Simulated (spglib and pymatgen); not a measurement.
Space group R-3m, hexagonal axes (No. 166); a = 4.529 Å, b = 4.529 Å, c = 24.383 Å, α = 90.00°, β = 90.00°, γ = 120.00°

| atom | site | symmetry | x | y | z |
|---|---|---|---|---|---|
| Sm | 3a | -3m | 0.0000 | 0.0000 | 0.0000 |
| Tl | 3b | -3m | 0.0000 | 0.0000 | 0.5000 |
| Te | 6c | 3m | 0.0000 | 0.0000 | 0.2607 |

All Sm atoms are moved by 0.15 Å along [111], the rest is kept.

Task: What space group results, and how do the sites split?

Result: Triclinic, point group 1 (order 1, from 12), Pearson symbol aP4. Geometry alone; nothing is said of energy. Sites in one of the equivalent settings:

Space group P1 (No. 1); a = b = 4.529 Å, c = 8.538 Å, α = β = 74.62°, γ = 60.00°

```tsv
atom	site	symmetry	x	y	z
Sm	1a	1	0.0121	0.0000	0.9819
Tl	1a	1	0.5000	0.5000	0.5000
Te	1a	1	0.7393	0.7393	0.7821
Te	1a	1	0.2607	0.2607	0.2179
```

Coordinates from mp-999132 of the Materials Project (computed, not measured). (spglib and pymatgen; tolerance 0.01 Å.)
